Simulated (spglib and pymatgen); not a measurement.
Simulated powder pattern, Cu Kα, λ = 1.54184 Å (kinematic, ideal powder, no thermal factors, no anomalous dispersion; the 14 strongest lines at most, above 1 %, up to 2θ = 90°):

| 2θ (°) | I/Imax (%) |
|---|---|
| 23.61 | 16 |
| 32.68 | 32 |
| 33.34 | 100 |
| 34.57 | 35 |
| 38.72 | 13 |
| 42.07 | 11 |
| 47.43 | 28 |
| 48.31 | 33 |
| 58.75 | 13 |
| 58.79 | 10 |
| 60.01 | 12 |
| 61.17 | 23 |
| 70.03 | 18 |
| 79.14 | 7.3 |

Problem. Which structure gives this pattern?
(A) Ca2Mn2O5, Pbam (No. 55), a = 5.4802 Å, b = 10.3772 Å, c = 3.8336 Å, α = β = γ = 90.00°
(B) Ca4Mn2O7, Cmce (No. 64), a = 12.3339 Å, b = 5.4221 Å, c = 10.1011 Å, α = β = γ = 90.00°
(C) CaMn7O12, R-3, hexagonal axes (No. 148), a = b = 10.6362 Å, c = 6.4653 Å, α = β = 90.00°, γ = 120.00°
(D) CaMnO3, Pnma (No. 62), a = 5.3990 Å, b = 7.5715 Å, c = 5.3334 Å, α = β = γ = 90.00°

Solution. A, Ca2Mn2O5, Pbam (No. 55), a = 5.4802 Å, b = 10.3772 Å, c = 3.8336 Å, α = β = γ = 90.00°

Other candidates: Ca4Mn2O7, DFT-relaxed, Materials Project mp-18952; CaMn7O12, DFT-relaxed, Materials Project mp-1105355; CaMnO3, DFT-relaxed, Materials Project mp-19201.

The structure is the DFT-relaxed one (GGA, GGA+U or r2SCAN) of Materials Project entry mp-20443. Analysis: spglib and pymatgen, 0.01 Å.
